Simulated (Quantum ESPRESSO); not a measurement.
Cs2TlSbCl6, space group Fm-3m (No. 225):

```
CELL_PARAMETERS angstrom
      0.00000     5.72697     5.72697
      5.72697     0.00000     5.72697
      5.72697     5.72697     0.00000
ATOMIC_POSITIONS crystal
  Cs 0.75000 0.75000 0.75000
  Cs 0.25000 0.25000 0.25000
  Tl 0.50000 0.50000 0.50000
  Sb 0.00000 0.00000 0.00000
  Cl 0.76729 0.23271 0.23271
  Cl 0.23271 0.76729 0.76729
  Cl 0.23271 0.76729 0.23271
  Cl 0.76729 0.23271 0.76729
  Cl 0.23271 0.23271 0.76729
  Cl 0.76729 0.76729 0.23271
```
Geometry: a computed entry of the Materials Project; it was not checked against measured cells. It is Cs2TlSbCl6 in Fm-3m; whether this form has been observed was not checked. Stability against distortions was not tested.

```tsv
site	Wyckoff letter	site symmetry
Cs	c	-43m
Tl	b	m-3m
Sb	a	m-3m
Cl	e	4mm
```

Cores are frozen. Against all-electron runs on small test molecules, this scheme's |Vzz| missed by −3 to −9 % on Cl.

Q: Where does symmetry force the field gradient to vanish or to be axial, and what does a PBE PAW density (pw.x of a modified build of Quantum ESPRESSO, JTH datasets) with the all-electron reconstruction of Petrilli and co-workers give?

A: 
```json
[
 {"site": "Cs", "by symmetry": "vanishes (cubic site)", "Vzz (a.u.)": "0", "η_Q": "–"},
 {"site": "Tl", "by symmetry": "vanishes (cubic site)", "Vzz (a.u.)": "0", "η_Q": "–"},
 {"site": "Sb", "by symmetry": "vanishes (cubic site)", "Vzz (a.u.)": "0", "η_Q": "–"},
 {"site": "Cl", "by symmetry": "axial, η = 0 (an axis of order 3 or more)", "Vzz (a.u.)": "1.177", "η_Q": "0.00"}
]
```
